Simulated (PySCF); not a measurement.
C$_{4}$H$_{10}$Se, charge -1, doublet, at the geometry of the source list (a state made from the parent by changing its charge; the spin is typed, not shown lowest) (in this run its highest filled SCF level lies above zero, so its values depend strongly on the basis, on diffuse functions most of all); CAMB3LYP/STO-3G (PySCF).

The PySCF input:
```python
from pyscf import gto, scf, dft

mol = gto.Mole()
mol.atom = '''
    C     2.668700   -0.139400    0.082600
    C     1.207900    0.081300   -0.255700
    Se    0.037500   -0.971000    0.946000
    C    -1.595600    0.126000    0.771000
    C    -2.319600   -0.071700   -0.543900
    H     2.860200    0.119100    1.123000
    H     2.945800   -1.182500   -0.069500
    H     3.298900    0.484600   -0.553200
    H     0.925900    1.128100   -0.117000
    H     0.992500   -0.217700   -1.284200
    H    -1.280900    1.162200    0.904800
    H    -2.223700   -0.164800    1.615500
    H    -2.649900   -1.102400   -0.648600
    H    -1.674100    0.171500   -1.385300
    H    -3.193600    0.576600   -0.585400
'''
mol.basis = 'sto-3g'
mol.charge = -1
mol.spin = 1
mol.verbose = 4
mol.build()

mf = dft.UKS(mol)
mf.xc = 'camb3lyp'
mf.kernel()
```

Question: Write the output that PySCF gives for this input, abridged.

Answer: 
```
PySCF version 2.14.0

[INPUT] verbose = 4
[INPUT] num. atoms = 15
[INPUT] num. electrons = 69
[INPUT] charge = -1
[INPUT] spin (= nelec alpha-beta = 2S) = 1
[INPUT] symmetry False subgroup None
[INPUT] Mole.unit = angstrom
[INPUT] Symbol           X                Y                Z      unit          X                Y                Z       unit  Magmom
[INPUT]  1 C      2.668700000000  -0.139400000000   0.082600000000 AA    5.043112108627  -0.263427821764   0.156091377889 Bohr   0.0
[INPUT]  2 C      1.207900000000   0.081300000000  -0.255700000000 AA    2.282600185862   0.153634733927  -0.483202970051 Bohr   0.0
[INPUT]  3 Se     0.037500000000  -0.971000000000   0.946000000000 AA    0.070864729671  -1.834924066953   1.787680913839 Bohr   0.0
[INPUT]  4 C     -1.595600000000   0.126000000000   0.771000000000 AA   -3.015247004356   0.238105491695   1.456978842040 Bohr   0.0
[INPUT]  5 C     -2.319600000000  -0.071700000000  -0.543900000000 AA   -4.383408718541  -0.135493363131  -1.027822039151 Bohr   0.0
[INPUT]  6 H      2.860200000000   0.119100000000   1.123000000000 AA    5.404994661481   0.225066381436   2.122162437887 Bohr   0.0
[INPUT]  7 H      2.945800000000  -1.182500000000  -0.069500000000 AA    5.566755217744  -2.234601142298  -0.131335965657 Bohr   0.0
[INPUT]  8 H      3.298900000000   0.484600000000  -0.553200000000 AA    6.234017512328   0.915761279964  -1.045396492109 Bohr   0.0
[INPUT]  9 H      0.925900000000   1.128100000000  -0.117000000000 AA    1.749697418735   2.131800041122  -0.221097956574 Bohr   0.0
[INPUT] 10 H      0.992500000000  -0.217700000000  -1.284200000000 AA    1.875553178631  -0.411393377318  -2.426786289166 Bohr   0.0
[INPUT] 11 H     -1.280900000000   1.162200000000   0.904800000000 AA   -2.420550192955   2.196239701970   1.709824197506 Bohr   0.0
[INPUT] 12 H     -2.223700000000  -0.164800000000   1.615500000000 AA   -4.202183983195  -0.311426865328   3.052852554235 Bohr   0.0
[INPUT] 13 H     -2.649900000000  -1.102400000000  -0.648600000000 AA   -5.007585257485  -2.083234079721  -1.225676364393 Bohr   0.0
[INPUT] 14 H     -1.674100000000   0.171500000000  -1.385300000000 AA   -3.163590505134   0.324088030363  -2.617837600360 Bohr   0.0
[INPUT] 15 H     -3.193600000000   0.576600000000  -0.585400000000 AA   -6.035029351411   1.089616083424  -1.106245673320 Bohr   0.0

nuclear repulsion = 356.455322987751
number of shells = 30
number of NR pGTOs = 144
number of NR cGTOs = 48
basis = sto-3g
ecp = {}

******** <class 'pyscf.dft.uks.UKS'> ********
method = UKS
initial guess = minao
damping factor = 0
level_shift factor = 0
DIIS = <class 'pyscf.scf.diis.CDIIS'>
diis_start_cycle = 1
diis_space = 8
diis_damp = 0
SCF conv_tol = 1e-09
SCF conv_tol_grad = None
SCF max_cycles = 50
direct_scf = True
direct_scf_tol = 1e-13
number electrons alpha = 35  beta = 34
XC library pyscf.dft.libxc version 7.1.2
    S. Lehtola, C. Steigemann, M. J. T. Oliveira, and M. A. L. Marques,  SoftwareX 7, 1–5 (2018)
XC functionals = camb3lyp
    T. Yanai, D. P. Tew, and N. C. Handy,  Chem. Phys. Lett. 393, 51 (2004)
radial grids:
    Treutler-Ahlrichs [JCP 102, 346 (1995); DOI:10.1063/1.469408] (M4) radial grids

becke partition: Becke, JCP 88, 2547 (1988); DOI:10.1063/1.454033
pruning grids: <function nwchem_prune>
grids dens level: 3
symmetrized grids: False
atomic radii adjust function: <function treutler_atomic_radii_adjust>
small_rho_cutoff = 0
Set gradient conv threshold to 3.16228e-05
tot grids = 174976
init E= -2528.50039001748

cycle= 1 E= -2530.94928731199  delta_E= -2.45  |g|= 0.371  |ddm|= 3.48
cycle= 2 E= -2531.11104433039  delta_E= -0.162  |g|= 0.0595  |ddm|= 1.12
cycle= 3 E= -2531.11475215242  delta_E= -0.00371  |g|= 0.0145  |ddm|= 0.176
cycle= 4 E= -2531.11490443975  delta_E= -0.000152  |g|= 0.00879  |ddm|= 0.0492
cycle= 5 E= -2531.11495972245  delta_E= -5.53e-05  |g|= 0.00154  |ddm|= 0.0194
cycle= 6 E= -2531.11496247944  delta_E= -2.76e-06  |g|= 0.000745  |ddm|= 0.00682
cycle= 7 E= -2531.11496320177  delta_E= -7.22e-07  |g|= 0.000273  |ddm|= 0.00283
cycle= 8 E= -2531.11496352359  delta_E= -3.22e-07  |g|= 0.000208  |ddm|= 0.00303
cycle= 9 E= -2531.11496371804  delta_E= -1.94e-07  |g|= 0.000159  |ddm|= 0.00242
cycle= 10 E= -2531.11496395061  delta_E= -2.33e-07  |g|= 8.09e-05  |ddm|= 0.00449
cycle= 11 E= -2531.11496402178  delta_E= -7.12e-08  |g|= 1.56e-05  |ddm|= 0.00358
cycle= 12 E= -2531.11496402368  delta_E= -1.9e-09  |g|= 2.94e-06  |ddm|= 0.000621
cycle= 13 E= -2531.11496402369  delta_E= -6.37e-12  |g|= 1.37e-06  |ddm|= 1.83e-05
Extra cycle  E= -2531.1149640237  delta_E= -8.64e-12  |g|= 7.72e-07  |ddm|= 4.27e-06
converged SCF energy = -2531.1149640237  <S^2> = 0.7557  2S+1 = 2.0056919
```
